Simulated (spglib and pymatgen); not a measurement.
NdCo4B in P6/mmm

Space group P6/mmm (No. 191); a = b = 5.0996 Å, c = 6.8357 Å, α = β = 90.00°, γ = 120.00°

| atom | site | symmetry | x | y | z |
|---|---|---|---|---|---|
| Nd | 1a | 6/mmm | 0.0000 | 0.0000 | 0.0000 |
| Nd | 1b | 6/mmm | 0.0000 | 0.0000 | 0.5000 |
| Co | 2c | -6m2 | 0.3333 | 0.6667 | 0.0000 |
| Co | 6i | 2mm | 0.5000 | 0.5000 | 0.2895 |
| B | 2d | -6m2 | 0.3333 | 0.6667 | 0.5000 |

**Question.** Describe the stacking of atomic layers parallel to (101) and the surface mesh of an ideal cut.

**Answer.** Surface mesh 5.100 Å × 8.528 Å, angle 107.4°, area 41.50 Å². The stacking repeats (up to a lateral shift) every 3.710 Å. Layers (atoms within 0.1 Å grouped), per mesh:

```json
[
 {"layer": "1", "height (Å)": "0.00", "atoms": "Nd", "gap to next (Å)": "0.62"},
 {"layer": "2", "height (Å)": "0.62", "atoms": "B", "gap to next (Å)": "0.16"},
 {"layer": "3", "height (Å)": "0.78", "atoms": "Co2", "gap to next (Å)": "0.29"},
 {"layer": "4", "height (Å)": "1.07", "atoms": "Co", "gap to next (Å)": "0.16"},
 {"layer": "5", "height (Å)": "1.24", "atoms": "Co", "gap to next (Å)": "0.62"},
 {"layer": "6", "height (Å)": "1.85", "atoms": "Nd", "gap to next (Å)": "0.62"},
 {"layer": "7", "height (Å)": "2.47", "atoms": "Co", "gap to next (Å)": "0.16"},
 {"layer": "8", "height (Å)": "2.64", "atoms": "Co", "gap to next (Å)": "0.29"},
 {"layer": "9", "height (Å)": "2.93", "atoms": "Co2", "gap to next (Å)": "0.16"},
 {"layer": "10", "height (Å)": "3.09", "atoms": "B", "gap to next (Å)": "0.62"}
]
```

Structure: Materials Project mp-3689, relaxed with DFT. Analysis: spglib and pymatgen, 0.01 Å.
